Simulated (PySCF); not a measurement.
Gas-phase reaction: GeF4 + GeCl2 = 2 GeF2 + Cl2

Energies from PySCF, thermal terms from the rigid-rotor harmonic-oscillator model, ideal gas at 1 bar. † marks an energy on the PBE0/def2-TZVP geometry and frequencies. All species are closed-shell singlets. Ge: all electrons, no relativistic terms. The harmonic model lacks anharmonicity and excited electronic states, which grow with temperature; levels with a mode under 35 cm⁻¹ are left out.

ΔH° and ΔS° at 298 K: HF/def2-TZVP† 357 kJ, 166 J/K; PBE/def2-TZVP† 275 kJ, 166 J/K; r2SCAN/def2-TZVP† 331 kJ, 166 J/K; LDA/def2-TZVP† 310 kJ, 166 J/K; ωB97X-V/def2-TZVP† 315 kJ, 166 J/K.

Q: With the heat capacities included, give log10 K (1 bar) at 800, 1000, 1400, 1800, 2500 K from HF/def2-TZVP†, PBE/def2-TZVP†, r2SCAN/def2-TZVP†, LDA/def2-TZVP†, ωB97X-V/def2-TZVP†.

A: 
```json
[
 {"T (K)": "800", "HF/def2-TZVP†": "-14.8", "PBE/def2-TZVP†": "-9.5", "r2SCAN/def2-TZVP†": "-13.1", "LDA/def2-TZVP†": "-11.7", "ωB97X-V/def2-TZVP†": "-12.1"},
 {"T (K)": "1000", "HF/def2-TZVP†": "-10.2", "PBE/def2-TZVP†": "-5.9", "r2SCAN/def2-TZVP†": "-8.9", "LDA/def2-TZVP†": "-7.7", "ωB97X-V/def2-TZVP†": "-8.0"},
 {"T (K)": "1400", "HF/def2-TZVP†": "-5.0", "PBE/def2-TZVP†": "-2.0", "r2SCAN/def2-TZVP†": "-4.0", "LDA/def2-TZVP†": "-3.3", "ωB97X-V/def2-TZVP†": "-3.4"},
 {"T (K)": "1800", "HF/def2-TZVP†": "-2.2", "PBE/def2-TZVP†": "0.2", "r2SCAN/def2-TZVP†": "-1.4", "LDA/def2-TZVP†": "-0.8", "ωB97X-V/def2-TZVP†": "-0.9"},
 {"T (K)": "2500", "HF/def2-TZVP†": "0.6", "PBE/def2-TZVP†": "2.3", "r2SCAN/def2-TZVP†": "1.1", "LDA/def2-TZVP†": "1.6", "ωB97X-V/def2-TZVP†": "1.5"}
]
```
